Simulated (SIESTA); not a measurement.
**SIESTA run on KSn2Au4 (P1, 14 atoms in the cell): self-consistent single point**

Computed with LDA PW92, numerical atomic orbitals TZP, PseudoDojo LDA standard norm-conserving potentials (rewritten from UPF to PSML) (SIESTA 5.4.2).

Input:

```
# files in the folder: K.psml Sn.psml Au.psml (PseudoDojo LDA standard)
SystemName  K(SnAu2)2
SystemLabel siesta

NumberOfAtoms                14
NumberOfSpecies              3
%block ChemicalSpeciesLabel
  1 19 K
  2 50 Sn
  3 79 Au
%endblock ChemicalSpeciesLabel
LatticeConstant              1.0 Ang
%block LatticeVectors
    -4.527185000    4.527185000    4.216800000
     4.527185000   -4.527185000    4.216800000
     4.527185000    4.527185000   -4.216800000
%endblock LatticeVectors
AtomicCoordinatesFormat      Ang
%block AtomicCoordinatesAndAtomicSpecies
     4.547416990    0.060958546    0.031124201  1
    -0.045389557    4.525663866    0.014573261  1
     3.288375151    3.311717317    2.133127315  2
    -1.318130657    1.201528481    2.011704559  2
     1.177611362    1.126327411    6.411003446  2
     1.342468804   -1.333278618    2.064397692  2
     1.425520013    1.309805164    3.441600355  3
     5.862174894    3.127030805    0.738129756  3
     3.157974114    3.204042749   -0.658225613  3
    -1.390678797    1.471416614    4.919841763  3
     7.604883070    1.319855515   -0.645828221  3
     3.281982766    3.201661449    4.884412210  3
    -3.102602114    3.136963449    3.557313564  3
     1.331517543    1.499421781    0.614413061  3
%endblock AtomicCoordinatesAndAtomicSpecies

XC.functional                LDA
XC.authors                   PW92
PAO.BasisSize                TZP
PAO.EnergyShift              0.01 Ry
MeshCutoff                   300 Ry
%block kgrid.MonkhorstPack
    3   0   0  0.0
    0   3   0  0.0
    0   0   3  0.0
%endblock kgrid.MonkhorstPack
OccupationFunction           FD
ElectronicTemperature        100.0 meV

MaxSCFIterations             150
SCF.Mixer.Method             Broyden
SCF.Mixer.Weight             0.1
SCF.Mixer.History            6
SCF.DM.Tolerance             1.0E-05
Diag.ParallelOverK           true
WriteForces                  true
```

The program printed (abridged):

```
reinit: Reading from file input.fdf

reinit: System Name: K(SnAu2)2
reinit: System Label: siesta

coor:   Atomic-coordinates input format  =     Cartesian coordinates
coor:                                          (in Angstroms)

siesta: Atomic coordinates (Bohr) and species
siesta:      8.59337   0.11519   0.05882  1        1
siesta:     -0.08577   8.55227   0.02754  1        2
siesta:      6.21413   6.25824   4.03103  2        3
siesta:     -2.49091   2.27056   3.80157  2        4
siesta:      2.22536   2.12845  12.11504  2        5
siesta:      2.53690  -2.51953   3.90115  2        6
siesta:      2.69384   2.47517   6.50368  3        7
siesta:     11.07791   5.90923   1.39486  3        8
siesta:      5.96771   6.05476  -1.24387  3        9
siesta:     -2.62800   2.78057   9.29715  3       10
siesta:     14.37115   2.49417  -1.22044  3       11
siesta:      6.20205   6.05026   9.23020  3       12
siesta:     -5.86307   5.92800   6.72235  3       13
siesta:      2.51620   2.83350   1.16107  3       14

siesta: System type = bulk

initatomlists: Number of atoms, orbitals, and projectors:     14   308   308

siesta: ******************** Simulation parameters ****************************
redata: Spin configuration                          = none
redata: Time-Reversal Symmetry                      = T
redata: Number of Atomic Species                    =        3
redata: Mesh Cutoff                                 =   300.0000 Ry
redata: Net charge of the system                    =     0.0000 |e|
redata: Min. number of SCF Iter                     =        0
redata: Max. number of SCF Iter                     =      150
redata: SCF convergence failure will abort job
redata: SCF mix quantity                            = Hamiltonian
redata: Mix DM or H after convergence               =   F
redata: Recompute H after scf cycle                 =   F
redata: Mix DM in first SCF step                    =   T
   [... lines left out ...]
diag: Parallel distribution                         =     1 x     1
diag: Used triangular part                          = Lower
diag: Absolute tolerance                            =  0.100E-15
diag: Orthogonalization factor                      =  0.100E-05
diag: Memory factor                                 =  1.0000

superc: Internal auxiliary supercell:     5 x     5 x     5  =     125
superc: Number of atoms, orbitals, and projectors:   1750  38500  38500

                        Single-point calculation

superc: Internal auxiliary supercell:     5 x     5 x     5  =     125
superc: Number of atoms, orbitals, and projectors:   1750  38500  38500

outcell: Unit cell vectors (Ang):
       -4.527185    4.527185    4.216800
        4.527185   -4.527185    4.216800
        4.527185    4.527185   -4.216800

outcell: Cell vector modules (Ang)   :    7.666304    7.666304    7.666304
outcell: Cell angles (23,13,12) (deg):    107.6107    107.6107    113.2600
outcell: Cell volume (Ang**3)        :    345.7001
new_DM -- step:     1
Initializing Density Matrix...

Attempting to read DM from file... Failed...
DM filled with atomic data:

InitMesh: MESH = 72 x 72 x 72 = 373248
InitMesh: Mesh cutoff (required, used) =   300.000   349.527 Ry

stepf: Fermi-Dirac step function
        iscf     Eharris(eV)        E_KS(eV)     FreeEng(eV)     dDmax    Ef(eV) dHmax(eV)
   scf:    1   -41976.990114   -42191.867618   -42192.153784  2.724231 -1.251846 23.814028
   scf:    2   -42307.054208   -42255.701355   -42255.917412  0.520587 -2.036317 14.199290
   scf:    3   -42304.364431   -42288.181438   -42288.367973  0.371898 -2.828982  2.642513
   scf:    4   -42289.378338   -42289.345429   -42289.535390  0.090928 -3.035029  2.023169
   scf:    5   -42289.903344   -42289.682537   -42289.865542  0.071138 -3.090526  0.875656
   scf:    6   -42289.811755   -42289.814242   -42289.993758  0.023493 -3.038811  0.228984
   [... 8 lines left out ...]
   scf:   15   -42289.827406   -42289.827413   -42290.007143  0.000089 -3.047842  0.000912
   scf:   16   -42289.827408   -42289.827410   -42290.007143  0.000047 -3.047930  0.000853
   scf:   17   -42289.827409   -42289.827410   -42290.007143  0.000023 -3.047975  0.000762
   scf:   18   -42289.827410   -42289.827410   -42290.007143  0.000014 -3.048002  0.000660
   scf:   19   -42289.827410   -42289.827410   -42290.007143  0.000009 -3.048020  0.000567
SCF Convergence by DM+H criterion
max |DM_out - DM_in|         :     0.0000091792
max |H_out - H_in|      (eV) :     0.0005668300
SCF cycle converged after 19 iterations

Using DM_out to compute the final energy and forces

siesta: E_KS(eV) =           -42289.8274

siesta: E_KS - E_eggbox =    -42289.8274

siesta: Atomic forces (eV/Ang):
     1   -0.080142   -0.155187   -0.021534
     2    0.034601    0.013573    0.002691
     3   -0.344788   -0.283106   -0.158362
     4    0.299063    0.120216    0.957604
     5    0.208132    0.437906   -0.946039
     6   -0.249479    0.355856    0.594807
     7   -0.156264   -0.044382    0.083122
     8   -0.079629    0.132154   -0.146964
     9    0.217241    0.202594   -0.395158
    10    0.470820   -0.480503    0.067632
    11    0.046827    0.134568   -0.720822
    12   -0.158772   -0.280578    0.371382
    13   -0.126867    0.078664   -0.450738
    14   -0.085550   -0.228226    0.777810
   Tot   -0.004808    0.003547    0.015431
   Max    0.957604
   Res    0.358632    sqrt( Sum f_i^2 / 3N )
   Max    0.957604    constrained

Stress tensor Voigt[x,y,z,yz,xz,xy] (kbar):       74.23       70.16       77.27        1.72       -1.49        2.44
(Free)E + p*V (eV/cell)   -42305.9495
Target enthalpy (eV/cell)   -42290.0071

siesta: Program's energy decomposition (eV):
siesta: Ebs     =     -6753.889743
siesta: Eions   =     53166.390154
siesta: Ena     =      5438.807019
siesta: Ekin    =     14868.314144
siesta: Enl     =     -1694.248076
siesta: Eso     =         0.000000
siesta: Edftu   =         0.000000
siesta: DEna    =       410.185581
siesta: DUscf   =        15.731662
siesta: DUext   =         0.000000
siesta: Ex      =     -7506.353197
siesta: Ec      =      -655.874390
siesta: Exc     =     -8162.227586
siesta: Eharris =    -42289.827410
siesta: Etot    =    -42289.827410
siesta: FreeEng =    -42290.007143

siesta: Atomic forces (eV/Ang):
siesta:      1   -0.080142   -0.155187   -0.021534
siesta:      2    0.034601    0.013573    0.002691
siesta:      3   -0.344788   -0.283106   -0.158362
siesta:      4    0.299063    0.120216    0.957604
siesta:      5    0.208132    0.437906   -0.946039
siesta:      6   -0.249479    0.355856    0.594807
siesta:      7   -0.156264   -0.044382    0.083122
siesta:      8   -0.079629    0.132154   -0.146964
siesta:      9    0.217241    0.202594   -0.395158
siesta:     10    0.470820   -0.480503    0.067632
siesta:     11    0.046827    0.134568   -0.720822
siesta:     12   -0.158772   -0.280578    0.371382
siesta:     13   -0.126867    0.078664   -0.450738
siesta:     14   -0.085550   -0.228226    0.777810
siesta: ----------------------------------------
siesta:    Tot   -0.004808    0.003547    0.015431

siesta: Stress tensor (static) (eV/Ang**3):
siesta:     0.046330    0.001521   -0.000932
siesta:     0.001521    0.043789    0.001074
siesta:    -0.000932    0.001074    0.048229

siesta: Cell volume =        345.700079 Ang**3

siesta: Pressure (static):
siesta:                Solid            Molecule  Units
siesta:          -0.00050227         -0.00044846  Ry/Bohr**3
siesta:          -0.04611610         -0.04117587  eV/Ang**3
siesta:         -73.88614012        -65.97101864  kBar
```

The run converged in 19 iterations.

The starting cell comes from a database of computed structures (which also holds hypothetical and non-ambient phases and stackings), without a prior relaxation at this level. Its atoms were displaced at random from the sites of space group no. 120. Values carry the incompleteness of an atom-centred basis. With a pressure of about -7 GPa the cell is away from its equilibrium volume at this level. Forces in this geometry exceed 1 eV/Å.

Cost on one core of a shared machine: roughly 3 min.
